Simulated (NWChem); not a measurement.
C2H5N3Si; SMILES N#C/C=N/[SiH2]N

```xyz
11

N     -0.3851     3.5810     0.1132
C     -0.0623     2.4793    -0.0686
C      0.3656     1.1151    -0.3327
N     -0.0310     0.1482     0.3876
Si     0.4591    -1.5338     0.0935
N     -0.8626    -2.6091    -0.1397
H      1.0446     1.0267    -1.1967
H      1.3066    -1.5933    -1.1321
H      1.1965    -1.9281     1.3151
H     -1.3359    -2.6439    -1.0345
H     -1.5084    -2.7945     0.6188
```
Atoms are numbered in this order, from 1.

Computed with NWChem. All runs use the structure optimised with B3LYP/6-31G* (spherical d). Hybrids' shares of exact exchange are those that their runs print; pure functionals count as 0. The functionals differ in more than this share.

```
row                                    share of exact exchange  orbital gap (eV)
-------------------------------------  -----------------------  ----------------
PBE/def2-TZVP                                             0.00              3.06
LDA (Slater exchange, VWN5)/def2-TZVP                     0.00              2.94
TPSSh/def2-TZVP                                           0.10          withheld
B3LYP/def2-TZVP                                           0.20              5.05
PBE0/def2-TZVP                                            0.25              5.49
```

### Question
Fit a straight line of the last column on the one before it, predict the withheld value, and compare with the run.

### Answer

1. Means of the 4 shown rows: x = 0.113, y = 4.135. Slope Σ(x − x̄)(y − ȳ)/Σ(x − x̄)² = 0.5218/0.05188 = 10.06; intercept 3.003.
2. The shown rows scatter about the line by 0.048 (root mean square); the largest residual is -0.06, at LDA (Slater exchange, VWN5)/def2-TZVP.
3. At x = 0.10 (TPSSh/def2-TZVP; inside the shown range) the line gives 4.01.
4. The run gives 4.26, +0.25 from the line, 5.2 times the scatter.
